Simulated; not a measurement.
The gradient vanishes at this geometry of Au2(CH3)2 (point group Cs).

```xyz
10

Au     0.0354     0.0000     1.1306
Au    -0.1400     0.0000     3.6688
C      1.3277     0.0000    -0.4582
H      2.2772     0.0000     0.0832
H      1.2180    -0.8979    -1.0621
H      1.2180     0.8979    -1.0621
C     -1.2953     0.0000    -0.4206
H     -0.8929     0.0000    -1.4288
H     -1.8740    -0.9033    -0.2254
H     -1.8740     0.9033    -0.2254
```
Charge 0, spin multiplicity 1.

Question: Is this stationary point a minimum or a saddle point for PBE0-D3(BJ)/def2-TZVP with def2 ECPs, restricted? Give the evidence from the Hessian.

Answer: First-order saddle, 74i cm⁻¹. Modes (cm⁻¹): 74i, 19, 97, 165, 184, 252, 534, 560, 797, 805, 851, 882 (the lowest ones). The lowest imaginary mode moves mainly H10, H9, H8. Stepping along it and relaxing lowers the energy by 0.26 kcal/mol: the network is kept, and the end is three-dimensional, 9 bonds (1 Au with 1 neighbour, 1 Au with 3 neighbours, 2 C with 4 neighbours) (that point against this one: another conformation, C–Au–C–H torsions 46/79/164° against 0/63/122/180°), and the point group is then C2 (minimum). The finite-difference Hessian keeps the D3 coordination weights fixed. Another start of this set ends 14.9 kcal/mol lower than the final point (three-dimensional, 9 bonds (2 Au with 2 neighbours, 2 C with 4 neighbours); C2h). Spin–orbit coupling is left out, which matters for heavy atoms.
